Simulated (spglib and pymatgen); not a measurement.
# K₃GaF₆ structure problem

A powder of K3GaF6 is cubic.

Simulated powder pattern, Fe Kα, λ = 1.93735 Å (kinematic, ideal powder, no thermal factors, no anomalous dispersion; the 18 strongest lines at most, above 1 %, up to 2θ = 90°):

```json
[
 {"2θ (°)": "22.24", "I/Imax (%)": "27"},
 {"2θ (°)": "25.74", "I/Imax (%)": "27"},
 {"2θ (°)": "36.72", "I/Imax (%)": "100"},
 {"2θ (°)": "43.35", "I/Imax (%)": "3.2"},
 {"2θ (°)": "45.38", "I/Imax (%)": "8.1"},
 {"2θ (°)": "52.91", "I/Imax (%)": "59"},
 {"2θ (°)": "59.74", "I/Imax (%)": "7.6"},
 {"2θ (°)": "66.13", "I/Imax (%)": "30"},
 {"2θ (°)": "70.72", "I/Imax (%)": "7.5"},
 {"2θ (°)": "78.10", "I/Imax (%)": "31"},
 {"2θ (°)": "82.42", "I/Imax (%)": "4.3"},
 {"2θ (°)": "83.86", "I/Imax (%)": "3.6"},
 {"2θ (°)": "89.55", "I/Imax (%)": "20"}
]
```

Question: What lattice and cell parameters give these lines?

Answer: With 1/d² = (h² + k² + l²)/a², the values of sin²θ stand in the ratios 3 : 4 : 8 : 11 : 12 : 16 : 20 : 24 : 27 : 32 : 35 : 36 : 40. Centring F, a = 8.698 Å, b = 8.698 Å, c = 8.698 Å, α = 90.00°, β = 90.00°, γ = 90.00°. Lines: 22.24° (111), 25.74° (200), 36.72° (220), 43.35° (311), 45.38° (222), 52.91° (400), 59.74° (420), 66.13° (422), 70.72° (511)+(333), 78.10° (440), 82.42° (531), 83.86° (442)+(600), 89.55° (620). The structure behind the pattern has space group Fm-3m (No. 225); the lines alone need not fix it.

Coordinates from mp-1111080 of the Materials Project (computed, not measured). Analysis: spglib and pymatgen, 0.01 Å.
